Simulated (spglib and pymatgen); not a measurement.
# Ho₃(GaNi₃)₂: one structure

```cif
data_Ga8Ho12Ni24
_chemical_formula_sum 'Ho12 Ga8 Ni24'
_space_group_name_H-M_alt 'Im-3m'
_space_group_IT_number 229
_space_group_name_Hall '-I 4 2 3'
_cell_length_a 8.85976
_cell_length_b 8.85976
_cell_length_c 8.85976
_cell_angle_alpha 90.000
_cell_angle_beta 90.000
_cell_angle_gamma 90.000
loop_
_atom_site_label
_atom_site_type_symbol
_atom_site_symmetry_multiplicity
_atom_site_Wyckoff_symbol
_atom_site_fract_x
_atom_site_fract_y
_atom_site_fract_z
_atom_site_occupancy
Ho1 Ho 12 e 0.00000 0.00000 0.29023 1
Ga1 Ga 8 c 0.25000 0.25000 0.25000 1
Ni1 Ni 24 h 0.00000 0.33905 0.33905 1
```

Q: Compute the powder pattern for neutron radiation (λ = 1.5401 Å).

A: Simulated powder pattern, neutron, λ = 1.5401 Å (kinematic, ideal powder, no thermal factors, coherent scattering alone; the 30 strongest lines at most, above 1 %, up to 2θ = 90°):

```
2θ (°)  d (Å)  I/Imax (%)          hkl
------  -----  ----------  -----------
14.12   6.265          17        (110)
24.58   3.617         1.5        (211)
31.91   2.802         5.0        (310)
35.05   2.558         7.7        (222)
37.96   2.368          24        (321)
40.69   2.215         6.9        (400)
43.28   2.088         100  (330)+(411)
45.75   1.981          16        (420)
50.40   1.808         8.4        (422)
52.61   1.738         8.2  (510)+(431)
58.90   1.566         1.5        (440)
60.90   1.519         4.1  (530)+(433)
62.86   1.477          15  (600)+(442)
64.79   1.437          20  (532)+(611)
66.69   1.401         4.2        (620)
68.57   1.367         2.3        (541)
70.41   1.336          23        (622)
74.05   1.279          10        (444)
75.84   1.253         6.3  (543)+(550)
79.39   1.206          65  (633)+(721)
82.89   1.163         1.8        (730)
86.37   1.125          14  (651)+(732)
88.11   1.107         3.6        (800)
89.84   1.091          22  (741)+(811)
```

Structure: Materials Project mp-1191722, relaxed with DFT. (spglib and pymatgen; tolerance 0.01 Å.)
